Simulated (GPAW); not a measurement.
Band structure of RbPdF₃ (Pm-3m, 5 atoms in the cell).

```
RbPdF3
1.0
    4.34568     0.00000     0.00000
    0.00000     4.34568     0.00000
    0.00000     0.00000     4.34568
Rb Pd F
1 1 3
Cartesian
  2.17284   2.17284   2.17284
  0.00000   0.00000   0.00000
  0.00000   2.17284   0.00000
  2.17284   0.00000   0.00000
  0.00000   0.00000   2.17284
```

Method: LDA (Perdew-Wang 92), GPAW PAW datasets LDA (gpaw-data 1.0.1) (plane waves; GPAW 25.7.0).

Settings: mode = pw; ecut = 950 eV; xc = LDA; kpts = 10 10 10; mesh shift (steps) = 0 0 0; occupations.name = fermi-dirac; occupations.width = 0.1 eV; nbands = -9; symmetry.symmorphic = false; symmetry.tolerance = 0.0005; maxiter = 150; bandpath_npoints = 40.

The starting cell comes from a database of computed structures (which also holds hypothetical and non-ambient phases and stackings), without a prior relaxation at this level. Spin polarisation is off.

Levels in eV from the Fermi level, bands 20 to 27:
| point | 20 | 21 | 22 | 23 | 24 | 25 | 26 | 27 |
|---|---|---|---|---|---|---|---|---|
| Γ | -1.85 | -1.85 | -1.85 | -1.36 | -1.36 | 2.59 | 6.42 | 6.42 |
| X | -1.83 | -1.36 | -1.06 | -1.06 | 0.07 | 5.61 | 5.68 | 7.26 |
| M | -1.05 | -1.05 | -0.75 | -0.68 | 1.40 | 6.18 | 7.56 | 8.16 |
| R | -0.66 | -0.66 | -0.66 | 1.40 | 1.40 | 6.35 | 6.35 | 6.35 |

Bands cross the Fermi level along this path, so the cell is metallic at this level.
